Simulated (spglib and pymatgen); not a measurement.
# TbAl$_{2}$Ni structure problem

Space group Cmcm (No. 63); a = 4.020 Å, b = 10.334 Å, c = 6.852 Å, α = 90.00°, β = 90.00°, γ = 90.00°

```json
[
 {"atom": "Tb", "site": "4c", "symmetry": "m2m", "x": "0.0000", "y": "0.0585", "z": "0.7500"},
 {"atom": "Al", "site": "8f", "symmetry": "m..", "x": "0.0000", "y": "0.6625", "z": "0.0554"},
 {"atom": "Ni", "site": "4c", "symmetry": "m2m", "x": "0.0000", "y": "0.2163", "z": "0.2500"}
]
```

Q: List the spots of the zero-order Laue zone for the beam along [001].

A: one of each Friedel pair, out to 0.97 1/Å (kinematic intensities, thin crystal, no double diffraction; above 0.5 % of the strongest):

```tsv
hkl	g (1/Å)	d (Å)	I (%)
020	0.194	5.167	0.5
110	0.267	3.747	21
1 -1 0	0.267	3.747	21
130	0.382	2.616	23
1 -3 0	0.382	2.616	23
200	0.497	2.010	100
170	0.722	1.386	32
1 -7 0	0.722	1.386	32
310	0.752	1.329	5.9
3 -1 0	0.752	1.329	5.9
080	0.774	1.292	14
330	0.801	1.249	3.9
3 -3 0	0.801	1.249	3.9
280	0.920	1.087	9.3
2 -8 0	0.920	1.087	9.3
0 10 0	0.968	1.033	5.1
```

Coordinates from mp-16516 of the Materials Project (computed, not measured). (spglib and pymatgen; tolerance 0.01 Å.)
